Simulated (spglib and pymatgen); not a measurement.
Given:

```yaml
crystal:
  lattice:
    - [4.62336, 0.00000, 0.00000]
    - [0.00000, 4.62336, 0.00000]
    - [0.00000, 0.00000, 7.99139]
  atoms:
    - { symbol: Ba, position: [0.50000, 0.50000, 0.82740] }
    - { symbol: Ba, position: [0.00000, 0.00000, 0.18519] }
    - { symbol: I, position: [0.00000, 0.00000, 0.64139] }
    - { symbol: Br, position: [0.50000, 0.50000, 0.34010] }
    - { symbol: F, position: [0.50000, 0.00000, 0.00296] }
    - { symbol: F, position: [0.00000, 0.50000, 0.00296] }
```

### Question
Determine the space group and list the independent atoms.

### Answer
Tetragonal, point group 4mm, Pearson symbol tP6; the primitive cell holds 6 atoms. Sites, in one of the equivalent choices of origin:

Space group P4mm (No. 99); a = b = 4.623 Å, c = 7.991 Å, α = β = γ = 90.00°

```
atom  site  symmetry       x       y       z
----  ----  --------  ------  ------  ------
Ba      1b       4mm  0.5000  0.5000  0.8274
Ba      1a       4mm  0.0000  0.0000  0.1852
I       1a       4mm  0.0000  0.0000  0.6414
Br      1b       4mm  0.5000  0.5000  0.3401
F       2c      2mm.  0.0000  0.5000  0.0030
```

Structure: Materials Project mp-1228367, relaxed with DFT. (spglib and pymatgen; tolerance 0.01 Å.)
